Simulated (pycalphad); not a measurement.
**Effect of Sn content in Al-Sn**

Source of the numbers: pycalphad with the COST 507 light-alloy database (1999); pressure 1 atm. The data set is of 1999 and partly superseded. Phase fractions are per mole of atoms.

| alloy | liquidus (K) | first solid | solidus (K) | phases at 650 K |
|---|---|---|---|---|
| Al-63.34Sn (wt.%) | 864 | fcc | 502 | fcc 0.69, liquid 0.31 |
| Al-72.61Sn (wt.%) | 859 | fcc | 502 | fcc 0.58, liquid 0.42 |
| Al-85.06Sn (wt.%) | … | fcc | 502 | … |
| Al-93.03Sn (wt.%) | 764 | fcc | 502 | liquid 0.83, fcc 0.17 |

Task: Fill in the missing entries.

Result: 
- Al-85.06Sn (wt.%), liquidus (K): 831
- Al-85.06Sn (wt.%), phases at 650 K: liquid 0.62, fcc 0.38
